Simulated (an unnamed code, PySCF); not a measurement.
A series of C-C bond dissociation energy values:

A. COC(C)C → [CH3] (CH3) + C[CH]OC
B. CCCCCCO → [CH3] (CH3) + [CH2]CCCCO
C. CC[N](C)[GeH3] [N-germyl-N-methylethanamine] -> [CH2][N](C)[GeH3] + [CH3] (CH3)
D. FC(F)CC(F)(F)F [1,1,1,3,3-pentafluoropropane] → F[CH]F + [CH2]C(F)(F)F
E. CC(C)O -> C[CH]O + [CH3] (CH3)

Quantity: bond dissociation energy (enthalpy at 298 K, with B3LYP-D3(BJ) rigid-rotor harmonic-oscillator terms), kcal/mol. Each molecule is optimised on its own at B3LYP-D3(BJ)/def2-TZVP (unnamed code), one conformer each, not searched for the lowest. Frequencies are from the unnamed code or PySCF. Cores are frozen in the correlated levels unless marked. UHF or UKS for open shells. Spin-orbit coupling is left out. The frozen core is the preceding noble-gas configuration, with the filled d and f shells of earlier blocks. No relativistic terms. Basis-set limits of correlation are two-point, X^-3; Hartree-Fock from the larger set. [CCSD(T)-MP2]/basis is that difference in the basis named.

|  | CAM-B3LYP/def2-TZVPD (unnamed code) | wB97X-V/def2-TZVPD (unnamed code) | RI-MP2/cc-pVTZ (unnamed code) | RI-MP2/CBS(cc-pVTZ,cc-pVQZ)+[CCSD(T)-MP2]/cc-pVDZ (unnamed code) |
|---|---|---|---|---|
| A | 79.2 | 85.4 | 89.6 | [?] |
| B | 84.4 | 90.1 | 92.6 | [?] |
| C | 73.4 | 79.9 | 83.5 | [?] |
| D | 88.8 | 94.7 | 98.4 | [?] |
| E | 80.6 | 86.3 | 90.2 | [?] |

Some entries are withheld; supply them.


- A, RI-MP2/CBS(cc-pVTZ,cc-pVQZ)+[CCSD(T)-MP2]/cc-pVDZ (unnamed code): 87.1
- B, RI-MP2/CBS(cc-pVTZ,cc-pVQZ)+[CCSD(T)-MP2]/cc-pVDZ (unnamed code): 90.3
- C, RI-MP2/CBS(cc-pVTZ,cc-pVQZ)+[CCSD(T)-MP2]/cc-pVDZ (unnamed code): 80.9
- D, RI-MP2/CBS(cc-pVTZ,cc-pVQZ)+[CCSD(T)-MP2]/cc-pVDZ (unnamed code): 96.7
- E, RI-MP2/CBS(cc-pVTZ,cc-pVQZ)+[CCSD(T)-MP2]/cc-pVDZ (unnamed code): 88.0
